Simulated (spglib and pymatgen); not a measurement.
SmSI: one structure

The cell below is in an arbitrary setting: basis, origin, orientation and order of atoms are not standard.

```cif
data_I4S4Sm4
_chemical_formula_sum 'I4 S4 Sm4'
_space_group_name_H-M_alt 'P 1'
_space_group_IT_number 1
_cell_length_a 22.54051
_cell_length_b 4.57942
_cell_length_c 33.57736
_cell_angle_alpha 90.000
_cell_angle_beta 6.736
_cell_angle_gamma 90.000
loop_
_space_group_symop_operation_xyz
  'x, y, z'
loop_
_atom_site_label
_atom_site_type_symbol
_atom_site_fract_x
_atom_site_fract_y
_atom_site_fract_z
_atom_site_occupancy
I1 I 0.88926 0.61579 0.36228 1
I2 I 0.38926 0.11579 0.13603 1
I3 I 0.88926 0.61579 0.13603 1
I4 I 0.38926 0.11579 0.36228 1
S1 S 0.38926 0.11579 0.94671 1
S2 S 0.88926 0.61579 0.55160 1
S3 S 0.38926 0.11579 0.55160 1
S4 S 0.88926 0.61579 0.94671 1
Sm1 Sm 0.38926 0.11579 0.86246 1
Sm2 Sm 0.88926 0.61579 0.86246 1
Sm3 Sm 0.38926 0.11579 0.63584 1
Sm4 Sm 0.88926 0.61579 0.63584 1
```

Task: What is the symmetry of this crystal? Give space group, standard cell and sites.

Result: Trigonal, point group -3m, Pearson symbol hR6; the primitive cell holds 6 atoms. Sites, in one of the equivalent choices of origin:

Space group R-3m, hexagonal axes (No. 166); a = 4.579 Å, b = 4.579 Å, c = 33.577 Å, α = 90.00°, β = 90.00°, γ = 120.00°

```
atom  site  symmetry       x       y       z
----  ----  --------  ------  ------  ------
Sm      6c        3m  0.0000  0.0000  0.3867
S       6c        3m  0.0000  0.0000  0.3024
I       6c        3m  0.0000  0.0000  0.1131
```

Coordinates from mp-541073 of the Materials Project (computed, not measured). (spglib and pymatgen; tolerance 0.01 Å.)
